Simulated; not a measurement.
## InS4N: complex band structure

A new crystal, InS4N: structure, gap and complex bands. It is built by putting N for P in the InPS4 structure of space group I-4, with the volume rescaled by atomic radii. The parent structure comes from the Materials Project.

Method: PBE DFT, plane waves, PAW files, in the first sound run; inputs show where later runs differ.

Report form: the programs' logs are mostly left out.

The structure was built from a prototype and need not be the compound's stable phase.

### Step 1. Set-up

It takes space group I-4 (No. 82, tetragonal). Conventional cell: a = 5.559 Å, b = 5.559 Å, c = 8.814 Å, α = 90.00°, β = 90.00°, γ = 90.00°. Nearest to In lie 4 S at 2.43 Å. N has 4 S at 1.98 Å nearest. Nearest to S lie 1 N at 1.98 Å and 1 In at 2.43 Å. It derives from InPS4. N for P in the InPS4 structure of space group I-4. Farther neighbours and most contacts between anions are not listed.

### Step 2. Cell and atoms at rest

The substituted atoms don't fit the parent's cell, so cell and atoms relax together. A small smearing keeps the run stable in case the gap closes on the way.

Input file input.yaml:

```yaml
crystal:
  lattice:
    - [-2.7797451999, 2.7797451999, 4.4067796447]
    - [2.7797451999, -2.7797451999, 4.4067796447]
    - [2.7797451999, 2.7797451999, -4.4067796447]
  atoms:
    - { symbol: In, position: [0.0, 0.0, 0.0] }
    - { symbol: "N", position: [0.75, 0.25, 0.5] }
    - { symbol: S, position: [0.10132626, 0.56363308, 0.92688722] }
    - { symbol: S, position: [0.63674586, 0.17443904, 0.07311278] }
    - { symbol: S, position: [0.82556096, 0.89867374, 0.46230682] }
    - { symbol: S, position: [0.43636692, 0.36325414, 0.53769318] }
kpoints:
  mp_grid: { grid: [6, 6, 6] }
scf:
  occupations: { method: gaussian, width: 0.03 }
hamiltonian:
  xc: pbe
output:
  forces: true
  stress: true
relax:
  f_tol: 0.02
  max_steps: 60
  cell: {}
```

Started as:

```console
$ dft run input.yaml --threads 2 --pin off --max-ram 4096MiB --backend cpu --events-out ev --progress --plain --runs-dir out
```

Elapsed: 65 s, on 2 threads of Arm Neoverse V2, shared host; peak memory 0.42 GiB.

The steps of the relaxation:

```
step  energy less that of the first step (eV)  largest force component (eV/Å)  pressure (GPa)  volume (Å³)
   1                                   0.0000                          1.6960           -2.34       136.20
   2                                  -0.7579                          0.7180           -3.41       131.07
   3                                  -1.0719                          0.0958           -0.56       122.98
   4                                  -1.1620                          0.1244            0.63       117.18
   5                                  -1.2248                          0.1446            0.38       115.03
   6                                  -1.2370                          0.1151            0.16       112.35
   7                                  -1.2440                          0.0089            0.02       113.28
   8                                  -1.2437                          0.0111           -0.12       113.62
   9                                  -1.2439                          0.0012            0.00       113.38
 10*                                  -1.2409                          0.0012           -0.04       113.38
  11                                  -1.2411                          0.0014            0.00       113.19
 12*                                  -1.2410                          0.0014            0.00       113.19
```

Relaxation steps marked * repeat the geometry before them on a plane-wave basis chosen anew for their cell, so energy and pressure can jump there. Relaxation step 8 was tried and not accepted.

Forces are held to the 4 operations that the run works with; a distortion that breaks them can't arise in this run.

```csv
cell as run,before,after,change
a (Å),5.905,5.341,-9.6 %
b (Å),5.905,5.341,-9.6 %
c (Å),5.905,5.341,-9.6 %
α (°),123.84,116.13,-6.2 %
β (°),123.84,116.13,-6.2 %
γ (°),83.47,96.85,+16.0 %
volume (Å³/atom),22.70,18.87,-16.9 %
```

The atoms that moved most (Å, as changes of fractional coordinates times the final cell):

```csv
atom,dx,dy,dz,length
S3,-0.365,0.073,0.159,0.404
S5,-0.073,-0.365,-0.159,0.404
S6,0.073,0.365,-0.159,0.404
S4,0.365,-0.073,0.159,0.404
```

Final coordinates:

```
In N S
1.0
    -2.82556    2.82556    3.54443
     2.82556   -2.82556    3.54443
     2.82556    2.82556   -3.54443
In N S
1 1 4
Direct
  0.00000 0.00000 0.00000
  0.75000 0.25000 0.50000
  0.13661 0.52149 0.87530
  0.64619 0.26130 0.12470
  0.73870 0.86339 0.38489
  0.47851 0.35381 0.61511
```

This step gave:

```yaml
free_energy: -9588.2283 eV
fermi_energy: 7.134 eV
pressure: -8.26e-4 GPa
```

The largest force component on a free atom ends at 0.0014 eV/Å.

### Step 3. Band edges

The energy window and the wavevectors of the next steps follow from the band edges, so these are searched first, off the mesh as well.

Input file input.yaml:

```yaml
crystal:
  lattice:
    - [-2.8255601575, 2.8255601575, 3.5444283167]
    - [2.8255601575, -2.8255601575, 3.5444283167]
    - [2.8255601575, 2.8255601575, -3.5444283167]
  atoms:
    - { symbol: In, position: [0.0, 0.0, 0.0] }
    - { symbol: "N", position: [0.75, 0.25, 0.5] }
    - { symbol: S, position: [0.1366070207, 0.5214944701, 0.8753039773] }
    - { symbol: S, position: [0.6461904929, 0.2613030434, 0.1246960227] }
    - { symbol: S, position: [0.7386969566, 0.8633929793, 0.3848874494] }
    - { symbol: S, position: [0.4785055299, 0.3538095071, 0.6151125506] }
kpoints:
  mp_grid: { grid: [6, 6, 6] }
  band_path: { path: [VBM, CBM], npoints: 30 }
scf:
  occupations: { method: fixed }
hamiltonian:
  xc: pbe
output:
  eigenvalues: true
  write_potential: true
  write_density: true
  volumetric_format: npy
```

It took 21 s on 2 threads; peak memory 0.36 GiB; 42 s of CPU time.

This step gave:

* free energy: -9588.2284 eV
* Fermi energy: 6.636 eV
* gap on the k-mesh: 0.9946 eV
* gap on path: 0.9946 eV, by band count; negative where bands overlap
* direct gap on path: 1.273 eV
* edge places on path: 0, 0.7110 1/A along the path

Electronic bands along the path, in eV, zero at the Fermi level (highest filled level under fixed occupations); v1 is the highest filled band, c1 the lowest empty one:

```csv
point,v4,v3,v2,v1,c1,c2,c3,c4
VBM,-1.82,-1.30,-0.37,0.00,1.98,2.72,3.61,3.84
halfway,-1.73,-1.21,-0.68,-0.27,1.58,2.59,3.55,3.91
CBM,-1.60,-0.78,-0.62,-0.28,0.99,2.28,3.81,3.97
```

The searched edges give 0.995 eV, as on the mesh.

### Step 4. Decaying states in the gap, plane (001)

This step: PBE DFT, plane waves, PAW files; complex bands by layer matching along the plane's normal.

The same crystal is laid in a cell whose first two vectors span the (001) plane (indices of the standard conventional cell, whose axes can be ordered otherwise than in the bulk input). At fixed energy and wavevector in the plane the solver finds all kz, real and complex. A few wavevectors are listed, (0, 0) and (-0.5, -0.5) in units of the plane's reciprocal vectors; the slowest state needn't be among them.

Input file input.yaml:

```yaml
crystal:
  lattice:
    - [5.651120315, 0.0, 0.0]
    - [0.0, 5.651120315, 0.0]
    - [2.825560158, 2.825560158, 3.544428317]
  atoms:
    - { symbol: In, position: [0.0, 0.0, 0.0] }
    - { symbol: "N", position: [0.75, 0.25, 0.5] }
    - { symbol: S, position: [0.7386969566, 0.3538095072, 0.7827975135] }
    - { symbol: S, position: [0.4785055299, 0.8633929793, 0.7827975136] }
    - { symbol: S, position: [0.6461904928, 0.5214944701, 0.2172024864] }
    - { symbol: S, position: [0.1366070207, 0.2613030434, 0.2172024864] }
kpoints:
  mp_grid: { grid: [6, 6, 6] }
scf:
  occupations: { method: fixed }
hamiltonian:
  xc: pbe
output:
  eigenvalues: true
  transmission:
    leads: [[0, 0]]
    kpoints: [[0.0, 0.0], [-0.5, -0.5]]
    e_range: [-1.0, 1.99]
    de: 0.05
```

It took 60 s on 2 threads; peak memory 0.91 GiB.

This step gave:

| Item | Value |
| --- | --- |
| free energy | -9588.2283 eV |
| level to which the leads are filled | 0.4973 eV from the Fermi level |
| decay constant at the filling level, zone centre | 0.1956 Å⁻¹ |
| decay constant at the filling level, slowest listed point | 0.1956 Å⁻¹ |

K parallel (0, 0); values up to 1.5 1/Å, a degenerate pair printed once or twice; energies at which all values exceed this have no row. Im kz of the slowest decaying states against energy, zero at the highest filled level on the SCF mesh:

```
energy (eV)  decay 1 (Å⁻¹)  decay 2 (Å⁻¹)  decay 3 (Å⁻¹)  decay 4 (Å⁻¹)
      -1.00          0.104          0.139          0.235          0.864
      -0.85          0.169          0.253          0.845           1.14
      -0.70          0.189          0.268          0.824           1.12
      -0.55          0.201          0.203          0.279          0.803
      -0.40          0.211          0.279          0.288          0.782
      -0.25          0.217          0.293          0.335          0.760
      -0.10         0.0590          0.219          0.296          0.381
       0.00          0.106          0.122          0.218          0.297
       0.05          0.123          0.149          0.218          0.296
       0.20          0.160          0.208          0.214          0.293
       0.35          0.189          0.206          0.248          0.285
       0.50          0.196          0.214          0.271          0.279
       0.60          0.186          0.237          0.250          0.297
       0.75          0.167          0.239          0.319          0.573
       0.90          0.139          0.228          0.337          0.577
       1.05         0.0914          0.162          0.242          0.352
       1.20          0.256          0.365          0.533          0.715
       1.35          0.265          0.376          0.514          0.710
       1.50          0.116          0.271          0.385          0.496
       1.65          0.139          0.275          0.392          0.480
       1.80         0.0998          0.141          0.278          0.398
       1.95          0.127          0.145          0.280          0.403
```

K parallel (0, 0). Table of Re kz of states that move upwards by energy, zero at the highest filled level on the SCF mesh:

| energy (eV) | channel 1 (Å⁻¹) | channel 2 (Å⁻¹) | channel 3 (Å⁻¹) | channel 4 = channel 5 (Å⁻¹) |
| --- | --- | --- | --- | --- |
| -1.00 | -0.306 | - | - | - |
| -0.90 | -0.328 | -0.328 | -0.282 | 0.354 |
| -0.75 | -0.246 | -0.137 | -0.137 | 0.484 |
| -0.65 | -0.221 | 0.532 | 0.532 | - |
| -0.55 | -0.195 | 0.576 | 0.576 | - |
| -0.40 | -0.152 | 0.643 | 0.643 | - |
| -0.30 | -0.117 | 0.692 | 0.692 | - |
| -0.15 | -0.0248 | 0.788 | 0.788 | - |
| -0.05 | - | - | - | - |
| 0.00 | - | - | - | - |
| 0.05 | - | - | - | - |
| 0.20 | - | - | - | - |
| 0.30 | - | - | - | - |
| 0.40 | - | - | - | - |
| 0.55 | - | - | - | - |
| 0.65 | - | - | - | - |
| 0.75 | - | - | - | - |
| 0.90 | - | - | - | - |
| 1.00 | - | - | - | - |
| 1.10 | - | - | - | - |
| 1.25 | -0.418 | 0.155 | 0.640 | - |
| 1.35 | -0.307 | 0.294 | 0.686 | - |
| 1.50 | 0.748 | - | - | - |
| 1.60 | 0.797 | - | - | - |
| 1.70 | - | - | - | - |
| 1.85 | - | - | - | - |
| 1.95 | - | - | - | - |

K parallel (-0.5, -0.5); values up to 1.5 1/Å, a degenerate pair printed once or twice; energies at which all values exceed this have no row. Table of Im kz of the slowest decaying states by energy, zero at the highest filled level on the SCF mesh:

```
energy (eV)  decay 1 (Å⁻¹)  decay 2 (Å⁻¹)  decay 3 (Å⁻¹)  decay 4 (Å⁻¹)
      -1.00          0.140          0.289          0.806          0.881
      -0.85         0.0969          0.239          0.793          0.865
      -0.70          0.205          0.781          0.848           1.49
      -0.55          0.101          0.271          0.770          0.831
      -0.40          0.155          0.310          0.759          0.814
      -0.25          0.107          0.147          0.336          0.749
      -0.10          0.192          0.356          0.740          0.779
       0.00          0.216          0.366          0.735          0.767
       0.05          0.225          0.370          0.732          0.761
       0.20          0.246          0.381          0.724          0.742
       0.35          0.259          0.387          0.717          0.723
       0.50          0.265          0.391          0.703          0.710
       0.60          0.265          0.392          0.690          0.705
       0.75          0.201          0.316          0.390          0.669
       0.90          0.128          0.346          0.387          0.647
       1.05          0.371          0.380          0.624          0.685
       1.20          0.371          0.393          0.598          0.678
       1.35          0.331          0.384          0.416          0.570
       1.50          0.101          0.271          0.408          0.444
       1.65          0.175          0.211          0.417          0.484
       1.80          0.123          0.216          0.420          0.478
       1.95          0.243          0.419          0.471          0.640
```

At the listed wavevectors the last open channel is at -0.10 eV and the next at +1.00 eV on the grid. At +0.50 eV, the grid energy nearest the filling level (the middle of the gap on the SCF mesh), the slowest state at the listed wavevectors decays with κ = 0.196 Å⁻¹, its amplitude falling by e over 5.1 Å. Through 1 nm of this crystal that state's transmission falls by exp(−2 × 0.196 Å⁻¹ × 10 Å) = 0.020.

### Step 5. Decay over the two-dimensional zone

The listed points could miss the slowest state, so one energy near mid-gap is solved on a mesh of 8×8.

input.yaml: that of step 4 with these lines changed.

```diff
@@ -20,6 +20,2 @@
   eigenvalues: true
-  transmission:
-    leads: [[0, 0]]
-    kpoints: [[0.0, 0.0], [-0.5, -0.5]]
-    e_range: [-1.0, 1.99]
-    de: 0.05
+  transmission: { leads: [[0, 0]], kmesh: [8, 8], e_range: [0.5, 0.51], de: 0.05 }
```

Wall time 82 s (2 threads); peak memory 0.83 GiB; 2.7 min of CPU time.

This step gave:

```
least decay constant on the mesh : 0.1956 Å⁻¹
```

Slowest decay constant (1/Å; 0 where a channel is open) over k1 and k2. At 0.5000 eV from the Fermi level.

Ten even steps from '0' (0.196) to '9' (0.320):
```
96442256
65542154
42142444
42220222
44442412
64512455
96522446
59644469
```
Columns: k1 (b1) from -0.5 to 0.375; rows upwards: k2 (b2) from -0.5 to 0.375.

The least value on the mesh is 0.196 Å⁻¹ at +0.50 eV. At that energy the listed points give about 0.196 Å⁻¹ by interpolation, so the mesh holds no clearly slower state.

### Step 6. Complex bands, plane (110)

The same for the (110) plane, at (0, 0) and (-0.5, -0.5), to see how the decay depends on direction.

Input file input.yaml:

```yaml
crystal:
  lattice:
    - [5.341399863, 0.0, 0.0]
    - [-0.637400008, 5.303232385, 0.0]
    - [2.989399936, -2.651616193, 3.995945496]
  atoms:
    - { symbol: In, position: [0.0, 0.0, 0.0] }
    - { symbol: "N", position: [0.25, 0.25, 0.5] }
    - { symbol: S, position: [0.2613030434, 0.5214944701, 0.8753039773] }
    - { symbol: S, position: [0.5214944701, 0.2613030434, 0.1246960227] }
    - { symbol: S, position: [0.3538095072, 0.8633929793, 0.3848874494] }
    - { symbol: S, position: [0.8633929793, 0.3538095072, 0.6151125506] }
kpoints:
  mp_grid: { grid: [6, 6, 6] }
scf:
  occupations: { method: fixed }
hamiltonian:
  xc: pbe
output:
  eigenvalues: true
  transmission:
    leads: [[0, 0]]
    kpoints: [[0.0, 0.0], [-0.5, -0.5]]
    e_range: [-1.0, 1.99]
    de: 0.06
```

Wall time 52 s (2 threads); peak memory 0.68 GiB; 84 s of CPU time.

Numbers from this step:

| Item | Value |
| --- | --- |
| decay constant at the filling level, zone centre | 0.1276 Å⁻¹ |
| decay constant at the filling level, slowest listed point | 0.1276 Å⁻¹ |

K parallel (0, 0); values up to 1.5 1/Å, a degenerate pair printed once or twice; energies at which all values exceed this have no row. Im kz of the slowest decaying states against energy, zero at the highest filled level on the SCF mesh:

| energy (eV) | decay 1 (Å⁻¹) | decay 2 (Å⁻¹) | decay 3 (Å⁻¹) | decay 4 (Å⁻¹) |
| --- | --- | --- | --- | --- |
| -1.00 | 0.0583 | 0.142 | 0.366 | 0.683 |
| -0.88 | 0.0446 | 0.132 | 0.373 | 0.662 |
| -0.76 | 0.0183 | 0.0740 | 0.375 | 0.641 |
| -0.64 | 0.0219 | 0.0299 | 0.0462 | 0.138 |
| -0.52 | 0.0696 | 0.0798 | 0.224 | 0.364 |
| -0.40 | 0.0990 | 0.131 | 0.273 | 0.343 |
| -0.28 | 0.0178 | 0.112 | 0.285 | 0.310 |
| -0.16 | 0.119 | 0.130 | 0.314 | 0.339 |
| -0.04 | 0.137 | 0.149 | 0.170 | 0.340 |
| 0.02 | 0.132 | 0.183 | 0.201 | 0.352 |
| 0.08 | 0.133 | 0.193 | 0.244 | 0.362 |
| 0.20 | 0.134 | 0.165 | 0.252 | 0.348 |
| 0.32 | 0.133 | 0.147 | 0.291 | 0.374 |
| 0.44 | 0.130 | 0.134 | 0.318 | 0.389 |
| 0.50 | 0.128 | 0.128 | 0.330 | 0.394 |
| 0.62 | 0.114 | 0.121 | 0.349 | 0.403 |
| 0.74 | 0.0966 | 0.112 | 0.364 | 0.409 |
| 0.86 | 0.0723 | 0.0990 | 0.377 | 0.415 |
| 0.98 | 0.0245 | 0.0804 | 0.387 | 0.419 |
| 1.10 | 0.0499 | 0.395 | 0.422 | 0.447 |
| 1.22 | 0.400 | 0.423 | 0.449 | 0.506 |
| 1.34 | 0.403 | 0.424 | 0.450 | 0.508 |
| 1.46 | 0.403 | 0.424 | 0.449 | 0.509 |
| 1.58 | 0.399 | 0.423 | 0.448 | 0.508 |
| 1.70 | 0.391 | 0.421 | 0.445 | 0.505 |
| 1.82 | 0.376 | 0.419 | 0.441 | 0.500 |
| 1.94 | 0.348 | 0.419 | 0.435 | 0.494 |

K parallel (0, 0). Table of Re kz of states that move upwards by energy, zero at the highest filled level on the SCF mesh:

```csv
energy (eV),channel 1 (Å⁻¹),channel 2 (Å⁻¹),channel 3 (Å⁻¹),channel 4 (Å⁻¹),channel 5 (Å⁻¹)
-1.000,-0.132,0.711,-,-,-
-0.820,-0.418,-0.0776,0.454,0.761,-
-0.580,-0.736,0.648,-,-,-
-0.400,-0.244,0.489,-,-,-
-0.220,-0.136,-,-,-,-
0.020,-,-,-,-,-
0.200,-,-,-,-,-
0.380,-,-,-,-,-
0.620,-,-,-,-,-
0.800,-,-,-,-,-
0.980,-,-,-,-,-
1.220,-0.683,0.0467,-,-,-
1.400,-0.639,0.103,-,-,-
1.580,-0.597,0.146,-,-,-
1.820,-0.530,0.202,-,-,-
```

K parallel (-0.5, -0.5); values up to 1.5 1/Å, a degenerate pair printed once or twice; energies at which all values exceed this have no row. The Im kz of the slowest decaying states by energy, zero at the highest filled level on the SCF mesh:

```csv
energy (eV),decay 1 (Å⁻¹),decay 2 (Å⁻¹),decay 3 (Å⁻¹),decay 4 (Å⁻¹)
-1.00,0.0972,0.242,0.565,0.709
-0.88,0.0689,0.211,0.551,0.678
-0.76,0.229,0.533,0.638,0.805
-0.64,0.0700,0.272,0.517,0.573
-0.52,0.157,0.214,0.289,0.341
-0.40,0.185,0.229,0.297,0.581
-0.28,0.0461,0.173,0.177,0.299
-0.16,0.0927,0.296,0.579,0.766
-0.04,0.0986,0.174,0.181,0.293
0.02,0.143,0.191,0.248,0.289
0.08,0.175,0.203,0.284,0.291
0.20,0.220,0.223,0.273,0.349
0.32,0.231,0.258,0.260,0.388
0.44,0.239,0.240,0.290,0.417
0.50,0.229,0.241,0.303,0.429
0.62,0.204,0.244,0.326,0.449
0.74,0.172,0.244,0.345,0.464
0.86,0.128,0.241,0.361,0.477
0.98,0.0431,0.235,0.376,0.479
1.10,0.224,0.387,0.471,0.496
1.22,0.208,0.397,0.463,0.496
1.34,0.183,0.405,0.454,0.489
1.46,0.137,0.411,0.445,0.481
1.58,0.0677,0.415,0.434,0.472
1.70,0.0784,0.0984,0.416,0.423
1.82,0.0989,0.205,0.411,0.415
1.94,0.0808,0.267,0.398,0.410
```

K parallel (-0.5, -0.5). Table of Re kz of states that move upwards by energy, zero at the highest filled level on the SCF mesh:

| energy (eV) | channel 1 (Å⁻¹) | channel 2 (Å⁻¹) | channel 3 (Å⁻¹) | channel 4 (Å⁻¹) |
| --- | --- | --- | --- | --- |
| -1.00 | 0.213 | - | - | - |
| -0.88 | 0.262 | - | - | - |
| -0.70 | -0.559 | 0.609 | - | - |
| -0.58 | -0.339 | - | - | - |
| -0.40 | -0.255 | - | - | - |
| -0.28 | -0.194 | - | - | - |
| -0.10 | -0.0744 | -0.0370 | - | - |
| 0.02 | - | - | - | - |
| 0.20 | - | - | - | - |
| 0.32 | - | - | - | - |
| 0.44 | - | - | - | - |
| 0.62 | - | - | - | - |
| 0.74 | - | - | - | - |
| 0.92 | - | - | - | - |
| 1.04 | -0.709 | - | - | - |
| 1.22 | -0.606 | - | - | - |
| 1.34 | -0.554 | - | - | - |
| 1.52 | -0.458 | - | - | - |
| 1.64 | -0.132 | - | - | - |
| 1.82 | - | - | - | - |
| 1.94 | - | - | - | - |

At the listed wavevectors the last open channel is at -0.10 eV and the next at +1.04 eV on the grid. At +0.50 eV, the grid energy nearest the filling level (the middle of the gap on the SCF mesh), the slowest state at the listed wavevectors decays with κ = 0.128 Å⁻¹, its amplitude falling by e over 7.8 Å; the first such run, plane (001), gave 0.196 Å⁻¹.

(Part 1 of 2 ends here.)

[Logs are printed without paths, hosts, clocks, repeated set-up lines and the standing remarks that a program may print on its own settings, such as how far it seeks lower states.]

[Hosts, paths, dates, database ids (printed as entryN), source tags and the programs' standing remarks are cut or masked in the printed files.]

[New means built here by substitution; the compound itself may be known and measured.]
